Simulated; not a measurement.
System: Au3, charge 0, multiplicity 2. The spin state was set by rule; other spins were not relaxed. SMILES: [Au]1[Au][Au]1
Geometry: optimised at B3LYP-D3(BJ)/def2-TZVP.

Property: vertical ionisation energy (to the singlet state of charge +1; each state is the SCF solution reached for its spin), in eV. Valence correlation only, unless marked. Open shells are spin-unrestricted. Spin-orbit coupling is left out. Frozen are the shells of the preceding noble gas and the d and f shells that filled before the atom's block. Past Kr the def2 sets carry scalar-relativistic core potentials. Basis-set limits of correlation are two-point, X^-3; Hartree-Fock from the larger set. The bracket is a focal-point correction in the basis named.

```tsv
level	program	vertical ionisation energy (eV)
HF/def2-SVPD	unnamed code	5.56
```

Question: Predict the RI-MP2/CBS(def2-TZVPPD,def2-QZVPPD)+[CCSD(T)-MP2]/def2-SVPD result.

Answer: 7.05 eV, so HF/def2-SVPD differs from it by -1.49 eV.
